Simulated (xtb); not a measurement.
Br3Si (SMILES Br[Si](Br)Br), doublet, at a GFN2-xTB geometry; GFN1-xTB (xtb 6.7.1).

Here is a job for xtb.
```
$ xtb mol.xyz --gfn 1 --uhf 1 --acc 0.1 --json

# file mol.xyz
4

Br     1.96687581    -0.71240256    -0.08688286
Si    -0.00858318    -0.01614062     0.70816416
Br    -1.60018890    -1.34245608    -0.14447715
Br    -0.36325364     2.06131489    -0.05190566
```

It wrote (shortened):

```
   ID    Z sym.   atoms
    1   35 Br     1, 3, 4
    2   14 Si     2

           -------------------------------------------------
          |                Calculation Setup                |
           -------------------------------------------------

           -------------------------------------------------
          |                 G F N 1 - x T B                 |
           -------------------------------------------------

          ...................................................
          :                      SETUP                      :
          :.................................................:
          :  # basis functions                  40          :
          :  # atomic orbitals                  36          :
          :  # shells                           12          :
          :  # electrons                        25          :
          :  # halogen bonds                     0          :
          :  max. iterations                   250          :
          :  Hamiltonian                  GFN1-xTB          :
          :  restarted?                      false          :
          :  GBSA solvation                  false          :
          :  PC potential                    false          :
          :  electronic temp.          300.0000000     K    :
          :  accuracy                    0.1000000          :
          :  -> integral cutoff          0.3500000E+02      :
          :  -> integral neglect         0.1000000E-08      :
          :  -> SCF convergence          0.1000000E-06 Eh   :
          :  -> wf. convergence          0.2000000E-05 e    :
          :  Broyden damping             0.4000000          :
          :  net charge                          0          :
          :  unpaired electrons                  1          :
          ...................................................

 iter      E             dE          RMSdq      gap      omega  full diag
   1    -13.5947501 -0.135948E+02  0.635E+00    3.84       0.0  T
   2    -13.5999244 -0.517435E-02  0.403E+00    3.59       1.0  T
   3    -13.6077440 -0.781958E-02  0.261E+00    3.82       1.0  T
   4    -13.6359664 -0.282224E-01  0.246E-01    3.72       1.0  T
   5    -13.6358494  0.116992E-03  0.168E-01    3.74       1.0  T
   6    -13.6360313 -0.181865E-03  0.252E-02    3.73       2.0  T
   7    -13.6360351 -0.382901E-05  0.626E-03    3.73       8.0  T
   8    -13.6360354 -0.223387E-06  0.206E-04    3.73     243.3  T
   9    -13.6360354 -0.271090E-09  0.291E-06    3.73   17180.3  T
  10    -13.6360354 -0.746070E-13  0.261E-07    3.73  100000.0  T

   *** convergence criteria satisfied after 10 iterations ***

         :::::::::::::::::::::::::::::::::::::::::::::::::::::
         ::                     SUMMARY                     ::
         :::::::::::::::::::::::::::::::::::::::::::::::::::::
         :: total energy             -13.592214112498 Eh    ::
         :: gradient norm              0.020567886773 Eh/a0 ::
         :: HOMO-LUMO gap              3.729963423721 eV    ::
         ::.................................................::
         :: SCC energy               -13.636035362628 Eh    ::
         :: -> electrostatic           0.006212322795 Eh    ::
         :: repulsion energy           0.046305020980 Eh    ::
         :: dispersion energy         -0.002483770850 Eh    ::
         :: halogen bond corr.         0.000000000000 Eh    ::
         :: add. restraining           0.000000000000 Eh    ::
         :: total charge               0.000000000000 e     ::
         :::::::::::::::::::::::::::::::::::::::::::::::::::::

           -------------------------------------------------
          |                Property Printout                |
           -------------------------------------------------

    * Orbital Energies and Occupations

         #    Occupation            Energy/Eh            Energy/eV
      -------------------------------------------------------------
         1        2.0000           -0.6972430             -18.9729
         2        2.0000           -0.6946516             -18.9024
         3        2.0000           -0.6946516             -18.9024
         4        2.0000           -0.5528170             -15.0429
         5        2.0000           -0.4622104             -12.5774
         6        2.0000           -0.4622104             -12.5774
         7        2.0000           -0.4492379             -12.2244
         8        2.0000           -0.4435511             -12.0696
         9        2.0000           -0.4435511             -12.0696
        10        2.0000           -0.4269164             -11.6170
        11        2.0000           -0.4269164             -11.6170
        12        2.0000           -0.4211815             -11.4609
        13        1.0000           -0.3235330              -8.8038 (HOMO)
        14                         -0.1864594              -5.0738 (LUMO)
        15                         -0.1864594              -5.0738
        16                         -0.1823068              -4.9608
        17                         -0.1064389              -2.8963
        18                         -0.1064389              -2.8963
        19                         -0.0963623              -2.6222
        20                         -0.0844564              -2.2982
        21                         -0.0844564              -2.2982
        22                         -0.0718652              -1.9556
        23                         -0.0717178              -1.9515
        24                         -0.0717178              -1.9515
       ...                                ...                  ...
        36                          0.9427207              25.6527
      -------------------------------------------------------------
                  HL-Gap            0.1370736 Eh            3.7300 eV
             Fermi-level           -0.3136767 Eh           -8.5356 eV

  Mulliken/CM5 charges         n(s)   n(p)   n(d)
     1Br   -0.09755 -0.04089   1.918  5.164  0.015
     2Si    0.29265  0.12266   1.381  1.452  0.874
     3Br   -0.09755 -0.04089   1.918  5.164  0.015
     4Br   -0.09755 -0.04089   1.918  5.164  0.015

Wiberg/Mayer (AO) data.
largest (>0.10) Wiberg bond orders for each atom

 ---------------------------------------------------------------------------
     #   Z sym  total        # sym  WBO       # sym  WBO       # sym  WBO
 ---------------------------------------------------------------------------
     1  35 Br   1.476 --     2 Si   1.367
     2  14 Si   4.101 --     4 Br   1.367     3 Br   1.367     1 Br   1.367
     3  35 Br   1.476 --     2 Si   1.367
     4  35 Br   1.476 --     2 Si   1.367
 ---------------------------------------------------------------------------

Topologies differ in total number of bonds
Writing topology from bond orders to xtbtopo.mol

 dipole moment from electron density (au)
     X       Y       Z
  -0.0097  -0.0182   0.7991  total (Debye):    2.032

           -------------------------------------------------
          | TOTAL ENERGY              -13.592214112498 Eh   |
          | GRADIENT NORM               0.020567886773 Eh/α |
          | HOMO-LUMO GAP               3.729963423721 eV   |
           -------------------------------------------------

normal termination of xtb
```
